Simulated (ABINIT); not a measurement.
**ABINIT run on TiZn3 (P1, 4 atoms in the cell): self-consistent single point**

Method: PBEsol, PAW (JTH v2.0 PBE PAW, files made for PBE) (plane waves; ABINIT 10.0.3).

The input file:

```
# TiZn3, JTH v2.0 PBE PAW
pp_dirpath "./"
pseudos "Ti.GGA_PBE-JTH.xml, Zn.GGA_PBE-JTH.xml"
acell 3.8808300000 3.8808300000 3.8808300000 Angstrom
rprim
         1.0000000000    0.0000000000    0.0000000000
         0.0000000000    1.0000000000    0.0000000000
         0.0000000000    0.0000000000    1.0000000000
natom 4
ntypat 2
znucl 22 30
typat 1 2 2 2
xred
         0.9954120000    0.0097140000    0.0009940000
         0.0024780000    0.4982150000    0.4954730000
         0.5133130000    0.0046710000    0.5007250000
         0.4887970000    0.4873990000    0.0028080000
ecut 30 Ha
pawecutdg 60 Ha
pawxcdev 0
ixc -116133
occopt 3
tsmear 0.00499791
nband 31
kptopt 1
ngkpt 5 5 5
nshiftk 1
shiftk 0 0 0
nstep 50
toldfe 1.0e-09
prtwf 0
prtden 0
prtvol 1
```

Output, abridged:

```
 Symmetries : space group P1 (#  1); Bravais aP (primitive triclinic)

 -outvars: echo values of preprocessed input variables --------
            acell      7.3337058683E+00  7.3337058683E+00  7.3337058683E+00 Bohr
             ecut      3.00000000E+01 Hartree
              ixc     -116133
         kptrlatt        5    0    0      0    5    0      0    0    5
          kptrlen      3.66685293E+01
            natom           4
            nband          31
            ngfft          40      40      40
          ngfftdg          54      54      54
             nkpt          63
            nstep          50
             nsym           1
           ntypat           2
           occopt           3
        pawecutdg      6.00000000E+01 Hartree
         pawxcdev           0
          spgroup           1
           toldfe      1.00000000E-09 Hartree
           tsmear      4.99791000E-03 Hartree
            typat      1  2  2  2
           useylm           1
             xred      9.9541200000E-01  9.7140000000E-03  9.9400000000E-04
                       2.4780000000E-03  4.9821500000E-01  4.9547300000E-01
                       5.1331300000E-01  4.6710000000E-03  5.0072500000E-01
                       4.8879700000E-01  4.8739900000E-01  2.8080000000E-03
            znucl       22.00000   30.00000

== DATASET  1 ==================================================================

 Real(R)+Recip(G) space primitive vectors, cartesian coordinates (Bohr,Bohr^-1):
 R(1)=  7.3337059  0.0000000  0.0000000  G(1)=  0.1363567  0.0000000  0.0000000
 R(2)=  0.0000000  7.3337059  0.0000000  G(2)=  0.0000000  0.1363567  0.0000000
 R(3)=  0.0000000  0.0000000  7.3337059  G(3)=  0.0000000  0.0000000  0.1363567
 Unit cell volume ucvol=  3.9443048E+02 bohr^3
 Angles (23,13,12)=  9.00000000E+01  9.00000000E+01  9.00000000E+01 degrees

 Coarse grid specifications (used for wave-functions):

 getcut: wavevector=  0.0000  0.0000  0.0000  ngfft=  40  40  40
         ecut(hartree)=     30.000   => boxcut(ratio)=   2.21213

 Fine grid specifications (used for densities):

 getcut: wavevector=  0.0000  0.0000  0.0000  ngfft=  54  54  54
         ecut(hartree)=     60.000   => boxcut(ratio)=   2.11169

   2.41116893E+03                                ecore*ucvol(ha*bohr**3)

 newkpt: prtvol=0 or 1, do not print more k-points.
_setup2: Arith. and geom. avg. npw (full set) are    3095.896    3095.875

--- !BeginCycle
solver: {iscf: 17, nstep: 50, nline: 4, wfoptalg: 10, }
tolerances: {toldfe: 1.00E-09, }
...

     iter   Etot(hartree)      deltaE(h)  residm     nres2
 ETOT  1  -238.54907877534    -2.385E+02 3.862E+01 1.794E+02
 ETOT  2  -255.16658426855    -1.662E+01 3.452E+00 1.871E+03
 ETOT  3  -251.92413108382     3.242E+00 1.120E+00 2.084E+02
 ETOT  4  -251.88514806892     3.898E-02 7.017E-01 1.223E+02
 ETOT  5  -251.67739486812     2.078E-01 4.203E-01 6.661E+01
 ETOT  6  -251.59239626971     8.500E-02 9.844E-02 2.762E+01
   [... 13 lines left out ...]
 ETOT 20  -251.52949348189    -1.589E-07 5.967E-04 9.407E-06
 ETOT 21  -251.52949347585     6.031E-09 6.496E-04 4.148E-06
 ETOT 22  -251.52949347377     2.080E-09 6.468E-04 2.430E-06
 ETOT 23  -251.52949347463    -8.580E-10 5.123E-04 5.456E-07
 ETOT 24  -251.52949347458     5.261E-11 6.321E-04 4.389E-07

 At SCF step   24, etot is converged :
  for the second time, diff in etot=  5.261E-11 < toldfe=  1.000E-09

 Cartesian components of stress tensor (hartree/bohr^3)
  sigma(1 1)=  5.44313510E-05  sigma(3 2)= -1.28290867E-06
  sigma(2 2)=  6.33282971E-05  sigma(3 1)=  1.40653154E-06
  sigma(3 3)=  5.53581413E-05  sigma(2 1)= -5.50907343E-06

 ----iterations are completed or convergence reached----

 reduced coordinates (array xred) for    4 atoms
       0.995412000000      0.009714000000      0.000994000000
       0.002478000000      0.498215000000      0.495473000000
       0.513313000000      0.004671000000      0.500725000000
       0.488797000000      0.487399000000      0.002808000000
 cartesian forces (eV/Angstrom) at end:
    1      0.18987787726171    -0.52649631561696    -0.08226634887166
    2     -0.03902628760727     0.23027788643294     0.12220069504331
    3     -0.29658710663697    -0.12445324990172     0.02439307382444
    4      0.14573551698253     0.42067167908574    -0.06432741999609
 frms,max,avg= 2.4081334E-01 5.2649632E-01  -1.048E-04 -1.058E-03 -1.135E-03 e/A
 length scales=  7.333705868287  7.333705868287  7.333705868287 bohr
              =  3.880830000000  3.880830000000  3.880830000000 angstroms
 Fermi (or HOMO) energy (hartree) =   0.36939   Average Vxc (hartree)=  -0.40957
 Eigenvalues (hartree) for nkpt=  63  k points:
 kpt#   1, nband= 31, wtk=  0.00800, kpt=  0.0000  0.0000  0.0000 (reduced coord)
  -1.70556   -0.83737   -0.83736   -0.83731    0.02043    0.08556    0.09145    0.09151
   0.09160    0.09284    0.09293    0.11792    0.11804    0.11832    0.12862    0.12888
   0.13636    0.13905    0.13932    0.13937    0.34072    0.34072    0.37597    0.37674
   0.37737    0.42637    0.42660    0.42681    0.57466    0.57491    0.57839
      occupation numbers for kpt#   1
   2.00000    2.00000    2.00000    2.00000    2.00000    2.00000    2.00000    2.00000
   2.00000    2.00000    2.00000    2.00000    2.00000    2.00000    2.00000    2.00000
   2.00000    2.00000    2.00000    2.00000    1.99356    1.99356    0.42299    0.37362
   0.33665    0.00002    0.00002    0.00002    0.00000    0.00000    0.00000
 prteigrs : prtvol=0 or 1, do not print more k-points.

--- !EnergyTerms
comment             : Components of total free energy in Hartree
kinetic             :  2.74460027692479E+01
hartree             :  5.08765950624323E+01
xc                  : -8.61800140302698E+00
Ewald energy        : -1.79942657028100E+02
psp_core            :  6.11303911609239E+00
local_psp           : -1.95510935262422E+02
spherical_terms     :  4.81135692247168E+01
internal            : -2.51522387521059E+02
'-kT*entropy'       : -7.18049427521733E-03
total_energy        : -2.51529568015335E+02
total_energy_eV     : -6.84446762740525E+03
...

-Cartesian components of stress tensor (GPa)         [Pressure= -1.6978E+00 GPa]
- sigma(1 1)=  1.60142537E+00  sigma(3 2)= -3.77444698E-02
- sigma(2 2)=  1.86318251E+00  sigma(3 1)=  4.13815795E-02
- sigma(3 3)=  1.62869247E+00  sigma(2 1)= -1.62082509E-01

 Calculation completed.
```

The run converged in 24 iterations.

The starting cell comes from a database of computed structures (which also holds hypothetical and non-ambient phases and stackings), without a prior relaxation at this level. Its atoms were displaced at random from the sites of space group no. 221. Spin polarisation is off. The potentials were made for another functional than the one used.

Cost on one core of a shared machine: roughly 8 min.
